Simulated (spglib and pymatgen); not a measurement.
A powder of La₂AsI₂ is trigonal.

Simulated powder pattern, Cu Kα1, λ = 1.54056 Å (kinematic, ideal powder, no thermal factors, no anomalous dispersion; the 18 strongest lines at most, above 1 %, up to 2θ = 90°):

| 2θ (°) | I/Imax (%) |
|---|---|
| 7.89 | 18 |
| 15.82 | 4.7 |
| 23.23 | 13 |
| 28.23 | 100 |
| 31.96 | 4.7 |
| 39.88 | 32 |
| 40.82 | 32 |
| 48.78 | 5.1 |
| 50.37 | 20 |
| 52.76 | 6.8 |
| 54.70 | 3.8 |
| 58.39 | 10 |
| 65.43 | 13 |
| 66.76 | 17 |
| 71.78 | 5.9 |
| 73.69 | 10 |
| 74.32 | 5.5 |
| 86.02 | 3.8 |

**Question.** Assign Miller indices and find the cell.

**Answer.** Centring P, a = b = 4.4176 Å, c = 11.1920 Å, α = β = 90.00°, γ = 120.00°. Lines: 7.89° (0001), 15.82° (0002), 23.23° (1 0 -1 0), 28.23° (0 1 -1 2)+(1 0 -1 2), 31.96° (0004), 39.88° (1 0 -1 4)+(0 1 -1 4), 40.82° (1 1 -2 0), 48.78° (0006), 50.37° (2 0 -2 2)+(0 2 -2 2), 52.76° (1 1 -2 4), 54.70° (0 1 -1 6)+(1 0 -1 6), 58.39° (0 2 -2 4)+(2 0 -2 4), 65.43° (1 1 -2 6), 66.76° (1 2 -3 2)+(2 1 -3 2), 71.78° (0 1 -1 8)+(1 0 -1 8), 73.69° (2 1 -3 4)+(1 2 -3 4), 74.32° (3 0 -3 0), 86.02° (2 0 -2 8)+(0 2 -2 8). The structure behind the pattern has space group P-3m1 (No. 164); the lines alone need not fix it.

Structure: Materials Project mp-1206607, relaxed with DFT. By spglib and pymatgen, symprec 0.01 Å.
